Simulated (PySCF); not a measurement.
Gas-phase reaction: Ge(OH)4 + GeO + 2 F2 → 2 GeH2F2 + 5 O

Computed with PySCF and rigid-rotor harmonic-oscillator thermochemistry at 1 bar. † marks an energy on the PBE0/def2-TZVP geometry and frequencies; other levels use their own. CCSD(T) freezes the core. 6-31G* has spherical d functions here. Open shells (unrestricted): O (multiplicity 3, electronic degeneracy 9); the rest are closed-shell singlets. Spin-orbit splitting is ignored; it lowers the true energy and changes the entropy of O. B3LYP is the form with VWN-RPA correlation. Ge: all electrons, no relativistic terms. Ge(OH)4, GeH2F2: computed as isolated molecules; such fragments, hydroxides, amides, oligomers or adducts are transient or little studied in the gas. CCSD(T) isn't extrapolated to the basis-set limit; its ΔH°(298 K) is 922.5 kJ in def2-SVP and 1057.0 kJ in def2-TZVPP. The harmonic model lacks anharmonicity and excited electronic states, which grow with temperature; levels with a mode under 35 cm⁻¹ are left out. Internal rotation in Ge(OH)4 is treated as a harmonic vibration of one conformer, which makes the entropy rough. Warning, large T1 diagnostic: GeO (CCSD(T)/def2-SVP†).

ΔH° and ΔS° at 298 K: B3LYP/def2-TZVP† 1088 kJ, 383 J/K; BLYP/def2-TZVP† 1235 kJ, 383 J/K; CCSD(T)/def2-SVP† 922 kJ, 383 J/K; HF/6-31G* -217 kJ, 387 J/K.

### Question
With the heat capacities included, give log10 K (1 bar) at 600, 1000, 1400, 2000, 2500 K from B3LYP/def2-TZVP†, BLYP/def2-TZVP†, CCSD(T)/def2-SVP†, HF/6-31G*.

### Answer
| T (K) | B3LYP/def2-TZVP† | BLYP/def2-TZVP† | CCSD(T)/def2-SVP† | HF/6-31G* |
|---|---|---|---|---|
| 600 | -74.6 | -87.4 | -60.2 | 39.2 |
| 1000 | -36.5 | -44.1 | -27.8 | 31.9 |
| 1400 | -20.1 | -25.5 | -13.9 | 28.8 |
| 2000 | -7.7 | -11.5 | -3.3 | 26.6 |
| 2500 | -1.8 | -4.9 | 1.6 | 25.6 |
